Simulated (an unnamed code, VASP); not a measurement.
# SnTeSe (1T SnSeTe monolayer): VASP beside the unnamed code

Wanted: the spread between two codes on one cell, functional and k mesh. Of the first pair: The structure shown is the end of the unnamed-code relaxation below.

Method: plane waves, with VASP 6.6.1 beside it; PBE, in the unnamed code.

## 1. Set-up

The cell holds 3 atoms: 1 Sn, 1 Se and 1 Te. Cell: a = 3.967 Å, b = 3.967 Å, c = 16.080 Å, α = 90.0°, β = 90.0°, γ = 120.0°. As first built, before any earlier steps moved the atoms or strained the cell (in the runner's words): own sheet built from covalent radii; start for a relaxation. Vacuum lies along c.

## 2. The unnamed code: relaxation, PBE

The unnamed code runs on its PAW soft_1 files.

This run makes the geometry at which the two programs are then compared.

input.yaml

```yaml
crystal:
  lattice:
    - [3.9807989618, 0.0, 0.0]
    - [-1.9903994809, 3.4474730283, 0.0]
    - [0.0, 0.0, 16.08]
  atoms:
    - { symbol: Sn, position: [0.0, 0.0, 0.5067753307] }
    - { symbol: Se, position: [0.3333333333, 0.6666666667, 0.6037667813] }
    - { symbol: Te, position: [0.6666666667, 0.3333333333, 0.389457878] }
kpoints:
  mp_grid: { grid: [7, 7, 1] }
scf:
  occupations: { method: fermi_dirac, width: 0.05 }
  max_iter: 100
  lower_state_search: "off"
hamiltonian:
  xc: pbe
  pseudopotentials: { kind: paw, paw: { folder: soft_1 } }
relax:
  adjacent_minimum: "off"
  f_tol: 0.01
  max_steps: 60
  cell: { fix: [c, alpha, beta] }
```

Started as:

```bash
dft run input.yaml --threads 4 --pin off --max-ram 10240MiB --backend cpu --events-out ev --progress --plain --runs-dir out
```

Numbers of over 12 decimals in the logs are rounded to 6 here.

Log:

```text
Engine: dft, aarch64-unknown-linux-gnu
Pseudopotentials: kind: paw
Pseudopotential: Sn, paw, valence charge 14, recommended cutoff 420 eV (normal), soft_1/Sn.paw
Pseudopotential: Se, paw, valence charge 16, recommended cutoff 420 eV (normal), soft_1/Se.paw
Pseudopotential: Te, paw, valence charge 16, recommended cutoff 420 eV (normal), soft_1/Te.paw
Functional definition: PBE
  parameter kappa = 0.804
  parameter beta = 0.066725
  exchange = pbe_x(kappa = kappa, mu = beta*pi^2/3)
  correlation = pbe_c(beta = beta)
Crystal: 3 atoms, lattice volume = 220.677 Å³
Basis set: ecut = 420 eV, 4325 PW (Γ), exchange–correlation on 54×54×216 points (8 copies of the dense FFT grid, shifted against one another)
Bands: 28, of which v1, the nominal top of the filled ones, is band 23 counted from 1 (22 counted from 0)
Symmetry: 6 space group operations
Space group: P3m1 (ITA 156), of the structure as read, at distance tolerance 6.0e-5 Å
k-points: 8 of 49 (time reversal used)
Non-local potential: Sn, projectors of the file, l = 0: 2, l = 1: 2, l = 2: 2, l = 3: 1
Non-local potential: Se, projectors of the file, l = 0: 2, l = 1: 2, l = 2: 3, l = 3: 1
Non-local potential: Te, projectors of the file, l = 0: 2, l = 1: 2, l = 2: 2, l = 3: 1
PAW form: soft (Blöchl's): semilocal exchange-correlation on the pseudo side does not see the compensation charge
PAW one-centre angular grid: Sn, 590 points (default); XC on 64 Gauss nodes
PAW one-centre angular grid: Se, 590 points (default); XC on 64 Gauss nodes
PAW one-centre angular grid: Te, 590 points (default); XC on 64 Gauss nodes
Initial density: superposition of atomic densities (neutral atoms: chi_scale 0, normalization atom)
Initial wavefunctions: pseudopotential atomic-orbital guess
Functional: x = pbe(κ = 0.804, μ = 0.219515), c = pbe(β = 0.066725)
iter 1 solved again at ethr=1.72e-3 eV; its pass at ethr=3.10e-3 eV (dr2=7.92e-1 eV) is discarded
SCF iter   1: F=—  HF=-18474.133768 eV  |F-HF|=—  |Δ(HF+E_count)|=         —  Δρ=1.45e-2  dr2=8.01e-1  ethr=1.72e-3  ⟨swp⟩=1.0  Hψ=1443  notcnv=0
preconditioner: auto → LDOS  [insulator: Δε(μ)=0.182 eV  Ē_g=8.968 eV  σ=0.050 eV  W_gap=0.58  n_scr=40 (ndim 8)  ℏωp=10.0 eV  f_vac=0.569  D(μ)=2.26/eV (n_scr^D=6)  ε∞_Penn≈2.2  β→1.0]
SCF iter   2: F=—  HF=-18473.972764 eV  |F-HF|=—  |Δ(HF+E_count)|=   1.61e-1  Δρ=5.13e-3  dr2=7.73e-2  ethr=1.72e-3  ⟨swp⟩=4.0  Hψ=459  notcnv=0
SCF iter   3: F=—  HF=-18473.970469 eV  |F-HF|=—  |Δ(HF+E_count)|=   2.29e-3  Δρ=2.52e-3  dr2=2.08e-2  ethr=1.68e-4  ⟨swp⟩=3.8  Hψ=540  notcnv=0
SCF iter   4: F=—  HF=-18473.962954 eV  |F-HF|=—  |Δ(HF+E_count)|=   7.52e-3  Δρ=6.80e-4  dr2=1.88e-3  ethr=4.52e-5  ⟨swp⟩=2.9  Hψ=432  notcnv=0
SCF iter   5: F=—  HF=-18473.962413 eV  |F-HF|=—  |Δ(HF+E_count)|=   5.41e-4  Δρ=2.03e-4  dr2=1.44e-4  ethr=4.08e-6  ⟨swp⟩=2.0  Hψ=344  notcnv=0
SCF iter   6: F=—  HF=-18473.962369 eV  |F-HF|=—  |Δ(HF+E_count)|=   4.47e-5  Δρ=6.41e-5  dr2=2.86e-5  ethr=3.13e-7  ⟨swp⟩=2.0  Hψ=408  notcnv=0
SCF iter   7: F=—  HF=-18473.962388 eV  |F-HF|=—  |Δ(HF+E_count)|=   1.91e-5  Δρ=1.36e-5  dr2=1.10e-6  ethr=6.22e-8  ⟨swp⟩=2.6  Hψ=329  notcnv=0
SCF iter   8: F=-18473.962388 eV  HF=-18473.962388 eV  |F-HF|=4.65e-9  |Δ(HF+E_count)|=   1.34e-8  Δρ=3.53e-6  dr2=5.18e-8  ethr=2.17e-10  ⟨swp⟩=4.0  Hψ=1015  notcnv=0
SCF 1 converged in 8 iterations: F = -18473.962388 eV  dr2 = 5.18e-8
  greatest PAW one-centre occupation: 1.000 electrons in one spin orbital (limit 2), on the Se atom at site 1 (counted from 0), in its partial waves of l = 2
relax step   1: F+E_penalty+E_count = -18473.96238766 eV  Δ(F+E_penalty+E_count) = +0.000e0 eV  max|allowed force component| = 2.000e-2 eV/Å  Δτ_max = 0.0000 Å  P = -0.105 GPa  Ω = 220.677 Å³  fix = [c, alpha, beta]  reactions: c -0.048 GPa  (8 SCF iters, dr2 threshold 1.00e-7 eV, accepted)
[...]
relax step   2: F+E_penalty+E_count = -18473.96296649 eV  Δ(F+E_penalty+E_count) = -5.788e-4 eV  max|allowed force component| = 1.472e-2 eV/Å  Δτ_max = 0.0011 Å  P = +0.010 GPa  Ω = 219.330 Å³  energy of the carried Pulay correction = +4.931e-5 eV  fix = [c, alpha, beta]  reactions: c +0.020 GPa  (5 SCF iters, dr2 threshold 4.43e-8 eV, accepted)
[...]
relax step   3: F+E_penalty+E_count = -18473.96300003 eV  Δ(F+E_penalty+E_count) = -3.354e-5 eV  max|allowed force component| = 8.438e-3 eV/Å  Δτ_max = 0.0027 Å  P = -0.001 GPa  Ω = 219.202 Å³  energy of the carried Pulay correction = +5.403e-5 eV  fix = [c, alpha, beta]  reactions: c -0.003 GPa  (5 SCF iters, dr2 threshold 1.35e-8 eV, accepted)
[...]
relax step   4: F+E_penalty+E_count = -18473.96294779 eV  Δ(F+E_penalty+E_count) = +5.224e-5 eV  max|allowed force component| = 8.443e-3 eV/Å  Δτ_max = 0.0000 Å  P = -0.001 GPa  Ω = 219.202 Å³  fix = [c, alpha, beta]  reactions: c -0.003 GPa  stress off target by 3.51e-4 GPa on what of the cell is left free  SCF on the basis re-selected at this cell (its energy is not comparable with the rows above)  (5 SCF iters)
basis re-selected at this cell: Δ(F+E_penalty+E_count) = +5.224e-5 eV, ΔP = +0.000 GPa vs the last step (what re-selecting the basis moved, of the pressure what is left beyond the Pulay correction that the steps carried, after the strain that the cell walked since its last selection, with what the two solves' SCF thresholds leave and, on support functions, any second-order correction that the steps lacked; it is no m [...]
SCF converged after 5 iterations
Free energy (F): -18473.962948 eV
Harris-Foulkes:  -18473.962948 eV  (|F-HF|=1.09e-11)
Internal energy: -18473.947686 eV  (E = F + TS)
E sigma→0 (E₀):  -18473.955317 eV
Entropy (-TS):   -0.015261 eV (-5.087 meV/atom)
Fermi energy:    0.242002 eV
--- Per-component energies (eV) ---
  E_band       = -1124.525671
  E_kinetic    = 448.980529
  E_local      = -22343.417051  (includes V_loc(G=0)·N_el)
  E_nonlocal   = -143.522602
  E_hartree    = 11046.595117
  E_xc         = -331.753194
  E_vxc        = -270.332970  (∫ρ·V_xc dr)
  E_paw        = -11171.908865  (= ΣΔE_a)
  E_vpaw       = -909.423920  (= ΣTr[D̂ρ^β])
  E_aug_tail   = 0.000001  (compensation charges beyond the density's cutoff)
  E_ewald      = 4021.078379
  E_smearing   = -0.015261  (= −TS)
  E_closure    = -0.000000  (closes the sum)
  Σ components = -18473.962948   (vs F -18473.962948, Δ=0.00e0)
--- Forces (eV/Å), atoms counted from 1 ---
  atom   1  Sn    -0.00000000     0.00000000     0.00844302
  atom   2  Se     0.00000000     0.00000000    -0.00574869
  atom   3  Te     0.00000000    -0.00000000    -0.00269433
  max |Σ_I F_I| component: 6.63e-9 eV/Å
--- Stress (GPa, compression-positive) ---
       -0.000351       0.000000       0.000000
        0.000000      -0.000351       0.000000
        0.000000       0.000000      -0.003432
  P = ⅓ Tr σ = -0.0014 GPa (-0.014 kbar)
--- Relaxed structure (3 steps of the walk, 3 accepted, 1 SCFs on fresh bases) ---
  F+E_penalty+E_count = -18473.96294779 eV   max|allowed force component| = 8.443e-3 eV/Å   (the final SCF, on the basis selected at the relaxed cell)
  cell:  # Å, volume = 219.2018 Å³
    - [3.967471, -9.864962874651559e-19, 0]
    - [-1.983735, 3.435930, 0]
    - [0, 0, 16.08]
  atoms:
    - { symbol: Sn, position: [0, 0, 0.506827] }
    - { symbol: Se, position: [0.333333, 0.666667, 0.603940] }
    - { symbol: Te, position: [0.666667, 0.333333, 0.389234] }
```

The job ended after 5 s (4 threads of Arm Neoverse V1, shared host; peak memory 0.5 GiB).

In the SCF lines HF is the Harris–Foulkes energy and dr2 the Hartree energy of the density residual, in eV; the loop may stop once dr2 is under the threshold and the program's other checks hold. Hψ counts applications of the Hamiltonian.

## 3. VASP: single point, PBE, cell relaxed in part, pair 1

The same cell, functional, mesh and smearing now go to VASP, with its own data sets.

Lines of VASP's logs that name or quote its potential files are left out.

INCAR

```
SYSTEM = SnTeSe
PREC = Accurate
ENCUT = 500
EDIFF = 1E-06
NELM = 120
ISMEAR = -1
SIGMA = 0.05
LREAL = .FALSE.
ALGO = Normal
GGA = PE
NBANDS = 19
LORBIT = 11
LWAVE = .FALSE.
LCHARG = .FALSE.
ISIF = 2
LASPH = .TRUE.
GGA_COMPAT = .FALSE.
```

POSCAR

```
SnTeSe
1.0
    3.9674706089      0.0000000000      0.0000000000
   -1.9837353044      3.4359303361      0.0000000000
    0.0000000000      0.0000000000     16.0800000000
Sn Se Te
1 1 1
Direct
    0.0000000000      0.0000000000      0.5068266070
    0.3333333333      0.6666666667      0.6039395810
    0.6666666667      0.3333333333      0.3892338021
```

KPOINTS

```
Automatic mesh
0
Gamma
7 7 1
0 0 0
```

PAW data sets: Sn_d, Se and Te (PBE family, release 64).

Started as:

```bash
mpirun -np 1 vasp_std
```

Log:

```text
[banner, memory and clock lines left out]
running    1 mpi-ranks, on    1 nodes
 distrk:  each k-point on    1 cores,    1 groups
 distr:  one band on    1 cores,    1 groups

 POSCAR found type information on POSCAR SnSeTe
 POSCAR found :  3 types and       3 ions
 LDA part: xc-table for (Slater+PW92), standard interpolation
 POSCAR, INCAR and KPOINTS ok, starting setup
 FFT: planning ... GRIDC
 FFT: planning ... GRID_SOFT
 FFT: planning ... GRID
 WAVECAR not read
 entering main loop
       N       E                     dE             d eps       ncg     rms          rms(c)
DAV:   1     0.178650061283E+03    0.17865E+03   -0.10960E+04   320   0.112E+03
DAV:   2     0.620068749798E+01   -0.17245E+03   -0.16857E+03   385   0.246E+02
DAV:   3    -0.106801461843E+02   -0.16881E+02   -0.16808E+02   418   0.922E+01
DAV:   4    -0.111760274232E+02   -0.49588E+00   -0.49538E+00   401   0.181E+01
DAV:   5    -0.111914923483E+02   -0.15465E-01   -0.15465E-01   457   0.277E+00    0.567E+00
DAV:   6    -0.110278278314E+02    0.16366E+00   -0.53626E-01   380   0.585E+00    0.348E+00
DAV:   7    -0.110233684657E+02    0.44594E-02   -0.23176E-01   346   0.296E+00    0.848E-01
DAV:   8    -0.110187849337E+02    0.45835E-02   -0.40150E-02   383   0.123E+00    0.271E-01
DAV:   9    -0.110182295498E+02    0.55538E-03   -0.34074E-03   363   0.464E-01    0.192E-01
DAV:  10    -0.110181715547E+02    0.57995E-04   -0.86520E-04   361   0.156E-01    0.749E-02
DAV:  11    -0.110181435986E+02    0.27956E-04   -0.24162E-04   401   0.812E-02    0.296E-02
DAV:  12    -0.110181388010E+02    0.47977E-05   -0.55692E-05   328   0.414E-02    0.960E-03
DAV:  13    -0.110181553160E+02   -0.16515E-04   -0.16533E-05   316   0.169E-02    0.108E-02
DAV:  14    -0.110182008857E+02   -0.45570E-04   -0.17976E-05   344   0.148E-02    0.544E-03
DAV:  15    -0.110182276856E+02   -0.26800E-04   -0.13444E-06   323   0.677E-03    0.361E-03
DAV:  16    -0.110182774149E+02   -0.49729E-04   -0.32281E-06   312   0.691E-03    0.339E-03
DAV:  17    -0.110182934800E+02   -0.16065E-04   -0.22824E-07   329   0.249E-03    0.780E-04
DAV:  18    -0.110183095872E+02   -0.16107E-04   -0.44111E-07   269   0.223E-03    0.125E-03
DAV:  19    -0.110183119084E+02   -0.23211E-05   -0.50288E-08   313   0.136E-03    0.553E-04
DAV:  20    -0.110183124667E+02   -0.55837E-06   -0.17602E-08   256   0.743E-04
   1 F= -.11018312E+02 E0= -.11010702E+02  d E =-.152207E-01
```

OUTCAR, selected parts (step 3):

```text
ion  position               nearest neighbor table
   1  0.000  0.000  0.507-   2 2.77   2 2.77   2 2.77   3 2.97   3 2.97   3 2.97
   2  0.333  0.667  0.604-   1 2.77   1 2.77   1 2.77
   3  0.667  0.333  0.389-   1 2.97   1 2.97   1 2.97

  LATTYP: Found a hexagonal cell.
 ALAT       =     3.9674706089
 C/A-ratio  =     4.0529600809

 Subroutine GETGRP returns: Found  6 space group operations
 (whereof  6 operations were pure point group operations)

The static configuration has the point symmetry C_3v.

 Found      8 irreducible k-points:

   k-points           NKPTS =      8   k-points in BZ     NKDIM =      8   number of bands    NBANDS=     19

   dimension x,y,z NGX =    30 NGY =   30 NGZ =  120
   dimension x,y,z NGXF=    60 NGYF=   60 NGZF=  240

   ENCUT  =  500.0 eV  36.75 Ry    6.06 a.u.   7.23  7.23 29.32*2*pi/ulx,y,z

   NELECT =      26.0000    total number of electrons

 k-points in reciprocal lattice and weights: Automatic mesh
   0.00000000  0.00000000  0.00000000       0.020
   0.14285714 -0.00000000  0.00000000       0.122
   0.28571429 -0.00000000  0.00000000       0.122
   0.42857143 -0.00000000  0.00000000       0.122
   0.14285714  0.14285714  0.00000000       0.122
   0.28571429  0.14285714  0.00000000       0.245
   0.42857143  0.14285714  0.00000000       0.122
   0.28571429  0.28571429  0.00000000       0.122

 average (electrostatic) potential at core
       1-108.2532       2 -59.1394       3 -95.0868

 E-fermi :  -1.0224

 k-point     1 :       0.0000    0.0000    0.0000
  band No.  band energies     occupation
    ...
      7     -12.5481      2.00000
      8      -7.1632      2.00000
      9      -2.7919      2.00000
     10      -2.1878      2.00000
     11      -2.1878      2.00000
     12      -0.8725      0.09502
     13      -0.8725      0.09502
     14      -0.3647      0.00000
     15       1.7635      0.00000
     16       2.5900      0.00000
    ...

 k-point     2 :       0.1429   -0.0000    0.0000
  band No.  band energies     occupation
    ...
      9      -3.3424      2.00000
     10      -2.7099      2.00000
     11      -2.5266      2.00000
     12      -2.0759      2.00000
     13      -1.0224      0.99979
     14       0.2849      0.00000
     15       1.9783      0.00000
     16       2.9685      0.00000
     17       3.0086      0.00000
     18       4.0009      0.00000
    ...

 k-point     3 :       0.2857   -0.0000    0.0000
  band No.  band energies     occupation
    ...
      9      -4.7058      2.00000
     10      -3.5170      2.00000
     11      -3.1170      2.00000
     12      -2.3632      2.00000
     13      -1.3445      1.99682
     14      -0.3659      0.00000
     15       2.2336      0.00000
     16       3.3752      0.00000
     17       3.4449      0.00000
     18       4.1320      0.00000
    ...

  Total        0.0065752      0.0065752      0.0231992      0.0000000      0.0000000     -0.0000000
  in kB        0.0480593      0.0480593      0.1695664      0.0000000      0.0000000     -0.0000000
  external PRESSURE =       0.0885617 kB  Pullay stress =       0.0000000 kB

  energy-cutoff  :      500.00
  volume of cell :      219.20
      direct lattice vectors                 reciprocal lattice vectors
     3.967470609  0.000000000  0.000000000     0.252049756  0.145520995  0.000000000
    -1.983735304  3.435930336  0.000000000     0.000000000  0.291041989  0.000000000
     0.000000000  0.000000000 16.080000000     0.000000000  0.000000000  0.062189055

 POSITION                                       TOTAL-FORCE (eV/Angst)
 -----------------------------------------------------------------------------------
      0.00000      0.00000      8.14977         0.000000      0.000000      0.004984
     -0.00000      2.29062      9.71135        -0.000000     -0.000000      0.007637
      1.98374      1.14531      6.25888         0.000000      0.000000     -0.012620
 -----------------------------------------------------------------------------------
    total drift:                                0.000000      0.000000      0.000695

  FREE ENERGIE OF THE ION-ELECTRON SYSTEM (eV)
  ---------------------------------------------------
  free  energy   TOTEN  =       -11.0183124667 eV

  energy  without entropy=      -11.0030917794  energy(sigma->0) =      -11.01070212

 total charge
# of ion       s       p       d       tot
------------------------------------------
    1        1.125   0.950  10.055  12.131
    2        1.484   2.272   0.022   3.778
    3        1.401   1.926   0.025   3.353
--------------------------------------------------
tot          4.010   5.149  10.103  19.261

[... 3 further parts left out ...]
```

## 4. Side by side

Known differences besides the potentials themselves: the data sets hold 46 valence electrons in the unnamed code (on its PAW soft_1 files) and 26 in VASP; the cutoff is 420 eV in the unnamed code and 500 eV in VASP; the unnamed code's pressure holds a Pulay correction, VASP's none. Total energies have different zeros and are not compared.

Both answers:

```csv
quantity,unnamed code,VASP,difference
pressure (GPa),0.00,0.01,-0.01
```

The largest component of a force difference here is 13 meV/Å. Where the cell holds vacuum, a pressure given here is an average over it and none of the material.

## 5. The unnamed code: relaxation, PBE

The two programs are compared at the cell with which this relaxation starts, whose forces are those of its first step.

The structure compared here is the start of the unnamed-code relaxation; VASP solves that cell, so the two are compared at the walk's first step.

input.yaml, the sections that differ from step 2:

```yaml
crystal:
  lattice:
    - [3.67696, 0.0, 0.0]
    - [-1.83848, 3.184341, 0.0]
    - [0.0, 0.0, 16.08]
  atoms:
    - { symbol: Sn, position: [0.0, 0.0, 0.50622993] }
    - { symbol: Se, position: [0.33333333, 0.66666667, 0.59275502] }
    - { symbol: Te, position: [0.66666667, 0.33333333, 0.40101504] }
kpoints:
  mp_grid: { grid: [5, 5, 1] }
relax:
  adjacent_minimum: "off"
  f_tol: 0.05
  max_steps: 40
  cell: { fix: [c, alpha, beta] }
# scf, hamiltonian: as in step 2
```

Started as:

```bash
dft run input.yaml --threads 4 --pin off --max-ram 10240MiB --backend cpu --events-out ev --progress --plain --runs-dir out
```

Log:

```text
[...]
Crystal: 3 atoms, lattice volume = 188.276 Å³
Basis set: ecut = 420 eV, 3665 PW (Γ), exchange–correlation on 50×50×216 points (8 copies of the dense FFT grid, shifted against one another)
Bands: 28, of which v1, the nominal top of the filled ones, is band 23 counted from 1 (22 counted from 0)
Symmetry: 6 space group operations
[...]
k-points: 5 of 25 (time reversal used)
[...]
0.000000       0.000000      -0.067775
  P = ⅓ Tr σ = -0.0365 GPa (-0.365 kbar)
--- Relaxed structure (6 steps of the walk, 6 accepted, 1 SCFs on fresh bases) ---
[...]
cell:  # Å, volume = 220.6770 Å³
    - [3.980799, 0.0, 0]
    - [-1.990399, 3.447473, 0]
    - [0, 0, 16.08]
  atoms:
    - { symbol: Sn, position: [3.940359588426909e-19, 0, 0.506775] }
    - { symbol: Se, position: [0.333333, 0.666667, 0.603767] }
    - { symbol: Te, position: [0.666667, 0.333333, 0.389458] }
[key lines of the parts left out:]
SCF converged after 10 iterations
Free energy (F): -18473.914722 eV
Fermi energy:    0.199436 eV
```

Run time: 6.7 s. Hardware: 4 threads of Arm Neoverse V1, shared host; peak memory 0.5 GiB.

(Continued in part 2 of 2.)

[Lines on the potential files, build, host, timing and source positions are cut from VASP's logs without a mark.]

[Logs are printed without paths, hosts, clocks, repeated set-up lines and the standing remarks that a program may print on its own settings, such as how far it seeks lower states.]

[Hosts, paths, dates, database ids (printed as entryN), source tags and the programs' standing remarks are cut or masked in the printed files.]

[VASP runs that did not converge can be left out without a line of their own.]
